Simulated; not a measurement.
A run for the program: U-CCSD(T)/cc-pV(D+d)Z on AlF, a point of a bond scan (R = 1.337 Å). Files ending in .json are basis or fitting sets from the Basis Set Exchange.

Input for the program:
```yaml
crystal:
  periodic: [false, false, false]
  atoms:
    - {symbol: Al, position_ang: [-0.00000000, -0.00000000, -0.68383978]}
    - {symbol: F, position_ang: [0.00000000, 0.00000000, 0.65344689]}
basis:
  gaussian:
    orbitals: cc-pV_D+d_Z.json
correlation: {method: ccsd_t, electrons: outside_noble_gas}
scf: {omitted_lower_state_checks: [cluster_reference]}
magnetization: {spin_polarized: true, initial_magnetization: 0}
```

The head of its log:

```
WARN dft: RAYON_NUM_THREADS=1 ignored (pool sized by the plan → 1); use --threads N
Functional definition: HF
these checks for a lower state are left out or cut short: cluster_reference
integrals: 0.01 GiB planned
380 factors; integrals over basis functions are off by at most 1.8e-3 eV
mean field: 0.06 GiB planned
mean field evaluation 1: about -9286.3524 eV, gradient 2.1e1 eV
mean field evaluation 2: about -9286.3551 eV, gradient 2.1e1 eV
mean field evaluation 4: about -9287.9448 eV, gradient 7.7e-1 eV
mean field evaluation 8: about -9287.9525 eV, gradient 3.2e-4 eV
mean field evaluation 16: about -9287.7537 eV, gradient 1.5e0 eV
mean field -9287.95250814 eV, -341.3259590737 hartree, gradient 1.4e-6 eV, S^2 0.000000; 2 other end points of the search recorded, 0 dependent functions left out
6 core orbitals not correlated
reference -9287.95250814 eV, -341.3259590737 hartree; 5, 5 occupied and 26, 26 virtual orbitals, 380 factors
```

Problem. Give the final energy of this run.

Solution. -341.5709 hartree (reference determinant -341.3260, T1 diagnostic 0.013).
